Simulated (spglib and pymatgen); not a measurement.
Mg₂ZnP₂ in P3m1

Space group P3m1 (No. 156); a = b = 4.0141 Å, c = 6.5439 Å, α = β = 90.00°, γ = 120.00°

```csv
atom,site,symmetry,x,y,z
Mg,1c,3m.,0.6667,0.3333,0.6341
Mg,1b,3m.,0.3333,0.6667,0.9943
Zn,1a,3m.,0.0000,0.0000,0.3614
P,1a,3m.,0.0000,0.0000,0.7667
P,1c,3m.,0.6667,0.3333,0.2434
```

### Question
How many optical modes are there at Γ, of which symmetry, and which show in IR and Raman spectra?

### Answer
Point group 3m, 5 atoms in the primitive cell, 15 modes. Γ = 5A1 + 5E. Acoustic: A1 + E. IR active: 4A1 + 4E. Raman active: 4A1 + 4E. Silent: none. (Labels as in phonopy's character tables, standard setting.)

Structure: Materials Project mp-1222129, relaxed with DFT. By spglib and pymatgen, symprec 0.01 Å.
